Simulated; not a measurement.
A geometry optimisation was started from the structure below. [Al(Me)(OH)2]+, multiplicity 2.

```xyz
9

Al     0.4328     0.3924     0.0476
C     -1.0647    -0.9305    -0.1089
H     -0.7391    -1.8142    -0.5889
H     -1.8951    -0.5174    -0.6573
H     -1.4103    -1.2389     0.9038
O      0.2702     1.8428    -0.7690
H      0.2386     2.6404    -1.2044
O      1.7379    -0.0351     0.9204
H      2.4297    -0.3395     1.4567
```
Charge +1, spin multiplicity 2.

### Question
Describe the outcome of relaxing it with B3LYP (VWN5)/def2-TZVP, unrestricted.

### Answer
After 12 energy evaluations the energy has fallen by 18.4 kcal/mol and the intended bonds are there, in a shape that is planar with angles of 111°, 111° and 138°. The end point (C1): very flat minimum (lowest mode 7 cm⁻¹; its symmetry is not resolved).

Final distances Al1–C2 2.239 Å, Al1–O6 1.637 Å, Al1–O8 1.636 Å; angles at Al1 111, 111, 138°.

No other multiplicity that converged ends lower. At the end point <S²> = 0.75. Bonds are judged by distance (1.2 times the sum of covalent radii, 1.32 for bridging hydrogen, 1.5 where pieces are held stiffly; atoms across a flat four-ring of two O, N, S or halogen bridges, and doubly bridged s-block atoms, are not joined).

The first relaxation and Hessian took around 5 core-minutes (rough).
